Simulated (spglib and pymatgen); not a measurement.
## Rb$_{3}$CrF$_{6}$ in Fm-3m

```cif
data_Cr4F24Rb12
_chemical_formula_sum 'Rb12 Cr4 F24'
_space_group_name_H-M_alt 'Fm-3m'
_space_group_IT_number 225
_space_group_name_Hall '-F 4 2 3'
_cell_length_a 9.01642
_cell_length_b 9.01642
_cell_length_c 9.01642
_cell_angle_alpha 90.000
_cell_angle_beta 90.000
_cell_angle_gamma 90.000
loop_
_atom_site_label
_atom_site_type_symbol
_atom_site_symmetry_multiplicity
_atom_site_Wyckoff_symbol
_atom_site_fract_x
_atom_site_fract_y
_atom_site_fract_z
_atom_site_occupancy
Rb1 Rb 8 c 0.25000 0.25000 0.25000 1
Rb2 Rb 4 b 0.50000 0.50000 0.50000 1
Cr1 Cr 4 a 0.00000 0.00000 0.00000 1
F1 F 24 e 0.00000 0.00000 0.21214 1
```

Q: Describe the stacking of atomic layers parallel to (211) and the surface mesh of an ideal cut.

A: Surface mesh 6.376 Å × 15.617 Å, angle 90.0°, area 99.57 Å². The stacking repeats (up to a lateral shift) every 1.840 Å. Layers (atoms within 0.1 Å grouped), per mesh:

```
layer  height (Å)   atoms  formal charge  gap to next (Å)
-----  ----------  ------  -------------  ---------------
1            0.00      F2             -2             0.28
2            0.28      F2             -2             0.50
3            0.78       F             -1             0.28
4            1.06  Rb3 Cr             +6             0.28
5            1.34       F             -1             0.50
```

With formal charges Rb +1, Cr +3, F -1: the layers are charged, but a repeat unit that starts at layer 2 has no dipole, Tasker type II (non-polar for that cut).

Structure: Materials Project mp-1113631, relaxed with DFT. Worked out with spglib and pymatgen to 0.01 Å.
